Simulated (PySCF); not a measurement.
Gas-phase reaction: W2O6 + 2 OH + H2 ⇌ 2 WO2(OH)2

Method: PySCF energies plus ideal-gas RRHO corrections (1 bar). † marks an energy on the PBE0/def2-TZVP geometry and frequencies; other levels use their own. MP2 freezes the core. Open shells (unrestricted): OH (multiplicity 2, electronic degeneracy 4); the rest are closed-shell singlets. Spin-orbit splitting is ignored; it lowers the true energy and changes the entropy of OH. B3LYP is the form with VWN-RPA correlation. W: scalar-relativistic def2 core potential, no spin-orbit coupling. No R ln 2 is added for the mirror-image form of WO2(OH)2. W2O6: computed as isolated molecules; such fragments, hydroxides, amides, oligomers or adducts are transient or little studied in the gas. MP2 isn't extrapolated to the basis-set limit; its ΔH°(298 K) is -694.0 kJ in def2-SVP and -713.3 kJ in def2-TZVPP. The harmonic model lacks anharmonicity and excited electronic states, which grow with temperature; levels with a mode under 35 cm⁻¹ are left out. Soft modes under 120 cm⁻¹ make the harmonic entropy rough for W2O6.

```csv
level,"ΔE electronic, kJ","ΔH°(298 K), kJ","ΔS°(298 K), J/K","ΔG°(600 K), kJ"
B3LYP/def2-TZVP†,-738,-703,-220,-570
MP2/def2-SVP†,-730,-694,-220,-561
PBE/def2-SVP,-805,-771,-214,-642
PBE0/def2-QZVP†,-752,-716,-220,-584
PBE0/def2-SVP†,-781,-745,-220,-612
PBE0/def2-TZVP,-748,-712,-220,-579
r2SCAN/def2-TZVP†,-735,-699,-220,-566
ωB97M-V/def2-TZVP†,-753,-717,-220,-584
ωB97X-V/def2-TZVP†,-747,-711,-220,-579
```
ΔH° is lowest at PBE/def2-SVP and highest at MP2/def2-SVP†. No reference value is set beside these.
